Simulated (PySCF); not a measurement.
Gas-phase reaction: 4 (CH3)2SiH2 → 4 CH3SiH3 + C4H8 (cyclic)

Energies from PySCF, thermal terms from the rigid-rotor harmonic-oscillator model, ideal gas at 1 bar. † marks an energy on the PBE0/def2-TZVP geometry and frequencies; other levels use their own. MP2 and CCSD(T) freeze the core. 6-31G* has spherical d functions here. All species are closed-shell singlets. B3LYP is the form with VWN-RPA correlation. MP2 isn't extrapolated to the basis-set limit; its ΔH°(298 K) is 228.8 kJ in def2-SVP and 269.2 kJ in def2-TZVPP. CCSD(T) isn't extrapolated to the basis-set limit. The harmonic model lacks anharmonicity and excited electronic states, which grow with temperature; levels with a mode under 35 cm⁻¹ are left out. Internal rotation in (CH3)2SiH2, CH3SiH3 is treated as a harmonic vibration of one conformer, which makes the entropy rough.

```csv
level,"ΔE electronic, kJ","ΔH°(298 K), kJ","ΔS°(298 K), J/K","ΔG°(2000 K), kJ"
B3LYP/6-31G*,249,230,95,81
B3LYP/def2-TZVP†,271,253,96,107
CCSD(T)/def2-SVP†,232,215,96,69
HF/6-31G*,240,223,98,74
HF/def2-TZVP†,253,236,96,90
M06-2X/def2-TZVP†,288,271,96,124
MP2/def2-SVP†,246,229,96,82
PBE/def2-TZVP†,274,257,96,111
PBE0/def2-QZVP†,282,265,96,118
PBE0/def2-SVP†,257,239,96,93
r2SCAN/def2-TZVP†,296,279,96,133
```
ΔH° is lowest at CCSD(T)/def2-SVP† and highest at r2SCAN/def2-TZVP†. No reference value is set beside these.
